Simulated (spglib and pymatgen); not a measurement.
A powder of Ce₂Ir₇ is trigonal.

Simulated powder pattern, Co Kα, λ = 1.79026 Å (kinematic, ideal powder, no thermal factors, no anomalous dispersion; the 18 strongest lines at most, above 1 %, up to 2θ = 90°):

```json
[
 {"2θ (°)": "22.53", "I/Imax (%)": "30"},
 {"2θ (°)": "34.66", "I/Imax (%)": "6.7"},
 {"2θ (°)": "36.76", "I/Imax (%)": "11"},
 {"2θ (°)": "39.28", "I/Imax (%)": "18"},
 {"2θ (°)": "45.76", "I/Imax (%)": "25"},
 {"2θ (°)": "46.00", "I/Imax (%)": "9.5"},
 {"2θ (°)": "46.26", "I/Imax (%)": "100"},
 {"2θ (°)": "48.00", "I/Imax (%)": "31"},
 {"2θ (°)": "49.56", "I/Imax (%)": "10"},
 {"2θ (°)": "50.70", "I/Imax (%)": "37"},
 {"2θ (°)": "50.98", "I/Imax (%)": "13"},
 {"2θ (°)": "53.37", "I/Imax (%)": "21"},
 {"2θ (°)": "70.72", "I/Imax (%)": "6.8"},
 {"2θ (°)": "76.14", "I/Imax (%)": "25"},
 {"2θ (°)": "79.76", "I/Imax (%)": "7.8"},
 {"2θ (°)": "84.48", "I/Imax (%)": "28"},
 {"2θ (°)": "88.30", "I/Imax (%)": "10"},
 {"2θ (°)": "89.52", "I/Imax (%)": "9.2"}
]
```

Q: What lattice and cell parameters give these lines?

A: Centring R, a = b = 5.326 Å, c = 39.614 Å, α = β = 90.00°, γ = 120.00°. Lines: 22.53° (1 0 -1 1), 34.66° (1 0 -1 10), 36.76° (0 1 -1 11), 39.28° (1 1 -2 0), 45.76° (0 2 -2 1), 46.00° (2 0 -2 2), 46.26° (1 1 -2 9), 48.00° (0 0 0 18), 49.56° (0 2 -2 7), 50.70° (2 0 -2 8), 50.98° (0 1 -1 17), 53.37° (0 2 -2 10), 70.72° (0 2 -2 19), 76.14° (3 0 -3 9)+(0 3 -3 9), 79.76° (1 2 -3 17), 84.48° (2 2 -4 0), 88.30° (1 1 -2 27), 89.52° (2 0 -2 26). The structure behind the pattern has space group R-3m, hexagonal axes (No. 166); the lines alone need not fix it.

Coordinates from mp-1190097 of the Materials Project (computed, not measured). By spglib and pymatgen, symprec 0.01 Å.
